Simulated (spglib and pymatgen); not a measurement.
Simulated powder pattern, Cu Kα1, λ = 1.54056 Å (kinematic, ideal powder, no thermal factors, no anomalous dispersion; the 14 strongest lines at most, above 1 %, up to 2θ = 90°):

| 2θ (°) | I/Imax (%) |
|---|---|
| 30.65 | 3.1 |
| 34.41 | 100 |
| 36.68 | 77 |
| 46.74 | 12 |
| 51.17 | 35 |
| 61.63 | 22 |
| 63.12 | 34 |
| 63.81 | 6.9 |
| 70.40 | 2.6 |
| 72.54 | 13 |
| 74.55 | 23 |
| 80.77 | 2.3 |
| 84.14 | 15 |

Task: Pick the candidate that matches the pattern.
(A) TaS2, P6₃/mmc (No. 194), a = b = 3.3390 Å, c = 17.5855 Å, α = β = 90.00°, γ = 120.00°
(B) TaS2, R-3m, hexagonal axes (No. 166), a = b = 3.3834 Å, c = 19.0542 Å, α = β = 90.00°, γ = 120.00°
(C) TaN, P-62m (No. 189), a = b = 5.2085 Å, c = 2.9148 Å, α = β = 90.00°, γ = 120.00°
(D) TaC, Fm-3m (No. 225), a = b = c = 4.4678 Å, α = β = γ = 90.00°

Result: C, TaN, P-62m (No. 189), a = b = 5.2085 Å, c = 2.9148 Å, α = β = 90.00°, γ = 120.00°

Other candidates: TaS2, DFT-relaxed, Materials Project mp-555037; TaS2, DFT-relaxed, Materials Project mp-1072086; TaC, DFT-relaxed, Materials Project mp-1086.

Coordinates from mp-1279 of the Materials Project (computed, not measured). Analysis: spglib and pymatgen, 0.01 Å.
